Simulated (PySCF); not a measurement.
Gas-phase reaction: 3 (CH3)3SiH ⇌ H2CSiH2 + 2 CH4 + 2 (CH3)3Si

Computed with PySCF and rigid-rotor harmonic-oscillator thermochemistry at 1 bar. † marks an energy on the PBE0/def2-TZVP geometry and frequencies; other levels use their own. MP2 freezes the core. Open shells (unrestricted): (CH3)3Si (multiplicity 2); the rest are closed-shell singlets. B3LYP is the form with VWN-RPA correlation. H2CSiH2, (CH3)3Si: computed as isolated molecules; such fragments, hydroxides, amides, oligomers or adducts are transient or little studied in the gas. MP2 isn't extrapolated to the basis-set limit; its ΔH°(298 K) is 533.0 kJ in def2-SVP and 554.8 kJ in def2-TZVPP. The harmonic model lacks anharmonicity and excited electronic states, which grow with temperature; levels with a mode under 35 cm⁻¹ are left out. Internal rotation in (CH3)3SiH, (CH3)3Si is treated as a harmonic vibration of one conformer, which makes the entropy rough.

```tsv
level	ΔE electronic, kJ	ΔH°(298 K), kJ	ΔS°(298 K), J/K	ΔG°(1600 K), kJ
B3LYP/def2-TZVP†	511	501	298	54
M06-2X/def2-TZVP†	550	540	298	92
MP2/def2-SVP†	543	533	298	85
PBE0/def2-SVP†	546	536	298	88
PBE0/def2-TZVP	539	529	298	82
```
ΔH° is lowest at B3LYP/def2-TZVP† and highest at M06-2X/def2-TZVP†. No reference value is set beside these.
